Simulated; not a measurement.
# Y on Cu(110): change of the work function, part 2 of 2

Wanted: Δφ(θ) for Y/Cu(110), starting from the hollow site.

Plane-wave DFT, PBE, built-in PAW.

So far, work function, upper face (eV): step 2 (the clean slab) 4.43; step 3 (37 atoms, coverage 0.111 ML, cell 3x3) 3.17; step 4 (17 atoms, coverage 0.25 ML, cell 2x2) 2.47.

### Step 5. The covered slab, k-mesh 6×6×1, coverage 0.5 ML (continued)

The steps of the relaxation:

| step | energy less that of the first step (eV) | largest force component (eV/Å) |
| --- | --- | --- |
| 1 | 0.0000 | 1.5802 |
| 2 | -0.7251 | 1.4840 |
| 3 | -1.3720 | 1.1173 |
| 4 | -1.7124 | 0.4568 |
| 5 | -1.8134 | 0.2874 |
| 6 | -1.8306 | 0.0199 |

The run keeps the 8 symmetry operations that it works with, so distortions that break them were not tested.

The atoms that moved most (Å):

| atom | dx | dy | dz | length |
| --- | --- | --- | --- | --- |
| Y18 | 0.000 | 0.000 | -0.784 | 0.784 |
| Y17 | 0.000 | 0.000 | -0.784 | 0.784 |
| Cu4 | 0.000 | -0.040 | 0.034 | 0.052 |
| Cu12 | 0.000 | -0.040 | 0.034 | 0.052 |
| Cu16 | 0.000 | 0.040 | 0.034 | 0.052 |
| Cu8 | 0.000 | 0.040 | 0.034 | 0.052 |
| Cu3 | 0.000 | 0.000 | -0.052 | 0.052 |
| Cu11 | 0.000 | 0.000 | -0.052 | 0.052 |

The relaxed structure:

```xyz
18
Lattice="7.2200 0.0000 0.0000 0.0000 5.1053 0.0000 0.0000 0.0000 24.2674" Properties=species:S:1:pos:R:3
Cu    1.8050    1.2763    9.0000
Cu    0.0000    0.0000   10.2763
Cu    1.8050    1.2763   11.5766
Cu    0.0000   -0.0395   12.8292
Cu    1.8050    3.8290    9.0000
Cu    0.0000    2.5527   10.2763
Cu    1.8050    3.8290   11.5860
Cu    0.0000    2.5922   12.8292
Cu    5.4150    1.2763    9.0000
Cu    3.6100    0.0000   10.2763
Cu    5.4150    1.2763   11.5766
Cu    3.6100   -0.0395   12.8292
Cu    5.4150    3.8290    9.0000
Cu    3.6100    2.5527   10.2763
Cu    5.4150    3.8290   11.5860
Cu    3.6100    2.5922   12.8292
Y     1.8050    1.2763   14.4836
Y     5.4150    1.2763   14.4836
```

The relaxation took 6 steps and lowered the energy by 1.8 eV; the largest force on the free atoms ends at 0.020 eV/Å.

The covered face has 2.82 eV, -1.61 eV against the clean one; the bare back face has moved by -0.15 eV, a measure of how thin the slab is.

### Step 6. Adsorbate added, k-mesh 12×12×1, coverage 1 ML

System of this step: YCu4 (Y/Cu(110)). The cell holds 5 atoms: 4 Cu and 1 Y. Its edges and angles: a = 3.610 Å, b = 2.553 Å, c = 24.267 Å, α = 90.0°, β = 90.0°, γ = 90.0°. Vacuum lies along c.

Input file input.yaml:

```yaml
crystal:
  lattice:
    - [3.61, 0.0, 0.0]
    - [0.0, 2.5526554801, 0.0]
    - [0.0, 0.0, 24.2674481346]
  atoms:
    - { symbol: Cu, position: [0.5, 0.5, 0.3708671777] }
    - { symbol: Cu, position: [0.0, 0.0, 0.4234614074] }
    - { symbol: Cu, position: [0.5, 0.5, 0.4791890604] }
    - { symbol: Cu, position: [0.0, 0.0, 0.5272511853] }
    - { symbol: "Y", position: [0.5, 0.5, 0.6291328223] }
kpoints:
  mp_grid: { grid: [12, 12, 1] }
hamiltonian:
  xc: pbe
scf:
  occupations: { method: fermi_dirac, width: 0.1 }
  convergence: { dr2_threshold: 1.0e-08 }
efield:
  axis: 3
  dipole_correction: true
  ramp_position: 0.97
  ramp_width: 0.06
relax:
  f_tol: 0.02
  max_steps: 60
  constraints: [{ sites: [0, 1] }]
output:
  write_potential: true
  write_density: true
  volumetric_format: npy
```

Started as:

```
$ dft run input.yaml --threads 4 --pin off --max-ram 16384MiB --backend cpu --events-out ev --progress --plain --runs-dir out
```

Elapsed: 1.7 min, on 4 threads of Arm Neoverse V2, shared host; peak memory 0.8 GiB.

Step by step:

| step | energy less that of the first step (eV) | largest force component (eV/Å) |
| --- | --- | --- |
| 1 | 0.0000 | 0.9961 |
| 2 | -0.2096 | 0.6941 |
| 3 | -0.3224 | 0.2402 |
| 4 | -0.3464 | 0.0351 |
| 5 | -0.3466 | 0.0084 |

Forces are held to the 4 operations that the run works with; a distortion that breaks them can't arise in this run.

The atoms that moved most (Å):

| atom | dx | dy | dz | length |
| --- | --- | --- | --- | --- |
| Y5 | 0.000 | 0.000 | -0.558 | 0.558 |
| Cu3 | 0.000 | 0.000 | -0.050 | 0.050 |
| Cu4 | 0.000 | 0.000 | 0.031 | 0.031 |

The relaxed structure:

```
Cu Y
1.0
     3.61000    0.00000    0.00000
     0.00000    2.55266    0.00000
     0.00000    0.00000   24.26745
Cu Y
4 1
Cartesian
  1.8050 1.2763 9.0000
  0.0000 0.0000 10.2763
  1.8050 1.2763 11.5783
  0.0000 0.0000 12.8260
  1.8050 1.2763 14.7097
```

Running mean over 1.276 Å of the planar mean; the ramp of the sawtooth is left out. Table of electron's electrostatic potential energy less the Fermi level by z:

| z (Å) | electron's electrostatic potential energy less the Fermi level (eV) |
| --- | --- |
| 3 | 4.31 |
| 4 | 4.31 |
| 5 | 4.31 |
| 6 | 4.29 |
| 7 | 4.07 |
| 8 | 0.909 |
| 9 | -7.51 |
| 10 | -8.68 |
| 11 | -8.62 |
| 12 | -9.08 |
| 13 | -7.75 |
| 14 | -8.19 |
| 15 | -12.1 |
| 16 | -0.830 |
| 17 | 2.95 |
| 18 | 3.57 |
| 19 | 3.67 |
| 20 | 3.68 |
| 21 | 3.68 |

The relaxation took 5 steps and lowered the energy by 0.35 eV; the largest force on the free atoms ends at 0.0084 eV/Å.

The covered face has 3.68 eV, -0.75 eV against the clean one; the bare back face has moved by -0.12 eV, a measure of how thin the slab is.

### Step 7. Work function against coverage

This step: plane-wave DFT, PBE, built-in PAW; work function against coverage.

The runs are now put side by side.

Numbers from this step:

- work function of the clean face: 4.434 eV
- largest change of the work function: -1.968 eV

Table of work function of the covered face by coverage:

| coverage (adsorbates/nm²) | work function of the covered face (eV) |
| --- | --- |
| 0.00 | 4.43 |
| 1.21 | 3.17 |
| 2.71 | 2.47 |
| 5.43 | 2.82 |
| 10.85 | 3.68 |

The dipole per adsorbate comes from the change of the cell's dipole. Coverage, by row:

| coverage (1/nm²) | coverage (ML) | work function (eV) | change (eV) | dipole per adsorbate, positive end outwards (debye) | mean height of the added atoms over the highest substrate atom (Å) |
| --- | --- | --- | --- | --- | --- |
| 1.206 | 0.1111 | 3.169 | -1.265 | 2.749 | 1.503 |
| 2.713 | 0.25 | 2.466 | -1.968 | 1.884 | 1.433 |
| 5.426 | 0.5 | 2.82 | -1.614 | 0.717 | 1.654 |
| 10.85 | 1 | 3.683 | -0.7506 | 0.155 | 1.884 |

### Step 8. What came out

| Quantity | Value |
| --- | --- |
| work function of the clean face | 4.43 eV |
| work function at 0.11 ML | 3.17 eV |
| work function at 0.25 ML | 2.47 eV |
| work function at 0.5 ML | 2.82 eV |
| work function at 1 ML | 3.68 eV |
| dipole per adsorbate at 0.11 ML, positive end outwards | 2.75 D |

What this shows: Y lowers the work function of Cu(110) at the lowest coverage, by 1.26 eV: the adsorbate layer has its positive end outwards. The dipole per adsorbate falls from 2.75 to 0.15 D as the layer fills. Neighbouring dipoles depolarise each other, and heights and bonding change with coverage too. The work function passes a minimum near 0.25 ML among the coverages run and rises again. At the highest coverage the adsorbates are pressed to about 2.6 Å, closer than unbonded atoms of this kind usually come, so a real layer may not reach it. The slab has 4 layers, at the tabulated experimental lattice constant, one starting site was run, and quantum-size effects of a slab this thin can reach one or two tenths of an eV. The main runs have no spin polarisation; a magnetic state could lie lower and would change these results.

[Logs are printed without paths, hosts, clocks, repeated set-up lines and the standing remarks that a program may print on its own settings, such as how far it seeks lower states.]

[Hosts, paths, dates, database ids (printed as entryN), source tags and the programs' standing remarks are cut or masked in the printed files.]

[Maps of the electrostatic potential energy from the program leave out the sawtooth potential of an applied field or a dipole correction, so their vacuum need not be flat; planar profiles and work functions include it.]
